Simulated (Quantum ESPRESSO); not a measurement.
## Electric field gradients in SrCaBr₄ (changed cell)

```
CaSrBr4
1.0
    7.05436     0.00993     0.00000
    0.00993     7.05436     0.00000
    0.00000     0.00000     4.54733
Sr Ca Br
1 1 4
Direct
  0.00000   0.00000   0.00000
  0.50000   0.50000   0.50000
  0.79529   0.20471   0.50000
  0.20471   0.79529   0.50000
  0.31121   0.31121   0.00000
  0.68879   0.68879   0.00000
```
The cell was made here from a computed Materials Project entry: one of 2 Ca replaced by Sr, cell and atoms relaxed (PBE without dispersion, pw.x of a modified build of Quantum ESPRESSO, symmetry kept). The parent is CaBr2 in P4₂/mnm; whether this form has been observed was not checked. The swapped cell is a model, not a known phase. Stability against distortions was not tested.

Computed: field gradients by PBE PAW (JTH datasets; density from pw.x of Quantum ESPRESSO, gradients reconstructed from it by a script), 20 Ha, k-mesh 4×4×5 through Γ.

| site | site symmetry | Vzz (a.u.) | η_Q | ∣C_Q∣ (MHz) |
|---|---|---|---|---|
| Sr (atom 1) | mmm | -0.125 | 0.93 | 8.98 (⁸⁷Sr) |
| Ca (atom 2) | mmm | -0.091 | 0.82 | 0.88 (⁴³Ca) |
| Br1 (atoms 3, 4) | 2mm | -1.081 | 0.89 | 79.5 (⁷⁹Br) |
| Br2 (atoms 5, 6) | m2m | -1.233 | 0.15 | 90.7 (⁷⁹Br) |

Quadrupole moments taken as inputs (sizes, barn, from the tables of PySCF and pymatgen): ⁸⁷Sr 0.305, ⁴³Ca 0.0408, ⁷⁹Br 0.313.

Principal values are ordered |Vxx| ≤ |Vyy| ≤ |Vzz|, η = (Vxx − Vyy)/Vzz, and C_Q = eQVzz/h is given by its size. Cores are frozen. Against all-electron runs on small test molecules, this scheme's |Vzz| missed by −5 % on Br. Sr, Ca had no test against all-electron runs. Where η passes 0.9 the sign of Vzz means little.
